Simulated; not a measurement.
Consider Ba vacancy in Ba2CdS3 (Pnma), charge state -2. Computed with PBE, PAW (plane waves to 420 eV).

48-site cell at the relaxed PBE lattice, the Γ point alone, smearing 0.01 eV, spin-restricted, no finite-size correction. No zero-point or tunnelling terms. Spin-orbit coupling is left out. The charge state is imposed; whether it is stable for some Fermi level was not computed. Forms of the defect that were not tried may lie lower. The order of the sites in energy changes with the mesh.

Image 3 of the converged band (a nearby Ba atom hops onto the vacant site), 1.43 eV above the start, with the true forces in eV/Å:

```xyz
47
Lattice="9.023 0.000 0.000 0.000 8.750 0.000 0.000 0.000 17.433" Properties=species:S:1:pos:R:3:forces:R:3 pbc="T T T"
Ba     2.502     5.197     8.046    0.0058    0.0825    0.0043
Ba     6.420     3.188     9.623   -0.0083    0.0220    0.0157
Ba     6.389     7.580     9.557    0.0303    0.0080    0.0048
Ba     2.045     3.334    16.521   -0.0006   -0.0051    0.0056
Ba     1.994     7.688    16.588    0.0064    0.0030    0.0026
Ba     7.099     1.158     0.925   -0.0006   -0.0066   -0.0016
Ba     7.092     5.557     0.919    0.0071    0.0023    0.0081
Ba     8.100     1.082    13.728    0.0061    0.0023   -0.0024
Ba     8.126     5.450    13.664    0.0058   -0.0052   -0.0007
Ba     0.939     3.431     3.718    0.0375    0.0174    0.0311
Ba     1.536     8.184     5.263   -0.5791   -0.2037   -0.7870
Ba     5.556     3.367     4.993    0.0500    0.0008    0.0367
Ba     5.655     7.744     4.957   -0.0752    0.0229    0.0801
Ba     3.570     1.014    12.421   -0.0041   -0.0008   -0.0150
Ba     3.550     5.432    12.462    0.0016   -0.0029    0.0043
Cd     5.514     3.318    15.302    0.0029   -0.0044   -0.0082
Cd     5.505     7.666    15.257   -0.0055    0.0018   -0.0147
Cd     3.533     1.190     1.951    0.0138    0.0126    0.0642
Cd     3.505     5.622     2.229    0.0229   -0.0166   -0.0209
Cd     7.925     1.162     6.759    0.0468    0.0349    0.0660
Cd     8.018     5.378     6.611    0.0093    0.0338    0.0461
Cd     0.929     3.141    10.893    0.0004    0.0084    0.0041
Cd     0.908     7.632    10.739    0.0157    0.0062   -0.0065
S      4.168     1.104    15.760    0.0003   -0.0052    0.0083
S      4.129     5.513    15.691    0.0047    0.0010    0.0273
S      4.947     3.429     1.582    0.0132   -0.0183    0.0223
S      4.949     7.733     1.700   -0.0081   -0.0035    0.0175
S      0.369     3.238     6.937    0.0084    0.0479   -0.0179
S     -0.066     7.550     7.647    0.1325    0.0143    0.0166
S      8.468     1.044    10.589    0.0034    0.0079    0.0050
S      8.582     5.338    10.498    0.0014    0.0145    0.0038
S      5.571     1.051     7.478    0.0476    0.0429    0.0445
S      5.619     5.333     7.520   -0.0025    0.0304   -0.0101
S      3.336     3.216    10.158    0.0059    0.0293   -0.0049
S      3.292     7.479    10.009    0.0406   -0.0091    0.1000
S      7.867     3.344    16.226   -0.0037   -0.0004    0.0224
S      7.854     7.699    16.220    0.0074    0.0097    0.0237
S      1.176     1.223     1.095    0.0132   -0.0086    0.0391
S      1.230     5.441     1.161   -0.0016    0.0114    0.0082
S      5.983     3.259    12.767    0.0029    0.0004    0.0163
S      5.988     7.627    12.724    0.0150   -0.0007    0.0287
S      3.327     1.498     4.454    0.0379   -0.0722    0.0846
S      3.082     5.638     4.811    0.0030   -0.0789   -0.0394
S      7.767     1.117     4.109    0.0705   -0.0901    0.0590
S      7.597     5.538     4.042    0.0326    0.0629    0.0202
S      1.457     3.215    13.475   -0.0038   -0.0004    0.0014
S      1.432     7.640    13.429   -0.0096    0.0009    0.0070
```
